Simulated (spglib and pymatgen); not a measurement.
Space group I422 (No. 97); a = b = 6.2879 Å, c = 5.6828 Å, α = β = γ = 90.00°

| atom | site | symmetry | x | y | z |
|---|---|---|---|---|---|
| Zr | 8j | ..2 | 0.3230 | 0.1770 | 0.2500 |
| Fe | 2b | 422 | 0.0000 | 0.0000 | 0.5000 |
| Co | 2a | 422 | 0.0000 | 0.0000 | 0.0000 |

Q: Generate every atomic position in the conventional cell.

A: 12 atoms, in fractional coordinates:

```csv
atom,x,y,z
Zr,0.1770,0.3230,0.7500
Zr,0.1770,0.6770,0.2500
Zr,0.3230,0.1770,0.2500
Zr,0.3230,0.8230,0.7500
Zr,0.6770,0.1770,0.7500
Zr,0.6770,0.8230,0.2500
Zr,0.8230,0.3230,0.2500
Zr,0.8230,0.6770,0.7500
Fe,0.0000,0.0000,0.5000
Fe,0.5000,0.5000,0.0000
Co,0.0000,0.0000,0.0000
Co,0.5000,0.5000,0.5000
```

Coordinates from mp-1215368 of the Materials Project (computed, not measured). (spglib and pymatgen; tolerance 0.01 Å.)
